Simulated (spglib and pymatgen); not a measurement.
This cell was written in a non-standard basis with a shifted origin.

```yaml
crystal:
  lattice:
    - [-5.57015, 2.49777, -2.98251]
    - [3.37072, -3.34119, -1.35476]
    - [-1.55230, -14.75250, 6.02146]
  atoms:
    - { symbol: O, position: [0.56529, 0.44924, 0.81548] }
    - { symbol: O, position: [0.63048, 0.39588, 0.14132] }
    - { symbol: O, position: [0.66486, 0.82712, 0.21008] }
    - { symbol: O, position: [0.27253, 0.44924, 0.31548] }
    - { symbol: O, position: [0.92551, 0.22880, 0.53592] }
    - { symbol: O, position: [0.44647, 0.65518, 0.61830] }
    - { symbol: O, position: [0.80566, 0.39588, 0.64132] }
    - { symbol: O, position: [0.20293, 0.65518, 0.11830] }
    - { symbol: O, position: [0.13275, 0.22880, 0.03592] }
    - { symbol: O, position: [0.13800, 0.94202, 0.51908] }
    - { symbol: O, position: [0.59980, 0.94202, 0.01908] }
    - { symbol: O, position: [0.75642, 0.12878, 0.33232] }
    - { symbol: O, position: [0.43358, 0.00814, 0.42570] }
    - { symbol: O, position: [0.79462, 0.12878, 0.83232] }
    - { symbol: O, position: [0.18358, 0.00814, 0.92570] }
    - { symbol: O, position: [0.00387, 0.04038, 0.73310] }
    - { symbol: O, position: [0.34004, 0.82712, 0.71008] }
    - { symbol: O, position: [0.26033, 0.04038, 0.23310] }
    - { symbol: Te, position: [0.96365, 0.74956, 0.02050] }
    - { symbol: Te, position: [0.11885, 0.93916, 0.33090] }
    - { symbol: Te, position: [0.58453, 0.74956, 0.52050] }
    - { symbol: Te, position: [0.23973, 0.93916, 0.83090] }
    - { symbol: V, position: [0.66723, 0.93824, 0.74512] }
    - { symbol: V, position: [0.09781, 0.57708, 0.60628] }
    - { symbol: V, position: [0.51887, 0.93824, 0.24512] }
    - { symbol: V, position: [0.44945, 0.57708, 0.10628] }
```

Question: Reduce this cell to its standard setting and name the space group.

Answer: Orthorhombic, point group mm2, Pearson symbol oF104; the primitive cell holds 26 atoms. Sites, in one of the equivalent choices of origin:

Space group Fdd2 (No. 43); a = 6.794 Å, b = 28.094 Å, c = 7.161 Å, α = β = γ = 90.00°

| atom | site | symmetry | x | y | z |
|---|---|---|---|---|---|
| V | 16b | 1 | 0.0508 | 0.3403 | 0.2002 |
| Te | 16b | 1 | 0.1854 | 0.0474 | 0.4936 |
| O | 16b | 1 | 0.0214 | 0.1949 | 0.4909 |
| O | 8a | ..2 | 0.0000 | 0.0000 | 0.5755 |
| O | 16b | 1 | 0.2468 | 0.1537 | 0.7453 |
| O | 16b | 1 | 0.1441 | 0.0467 | 0.0891 |
| O | 16b | 1 | 0.2126 | 0.1422 | 0.1272 |

Coordinates from mp-556295 of the Materials Project (computed, not measured). (spglib and pymatgen; tolerance 0.01 Å.)
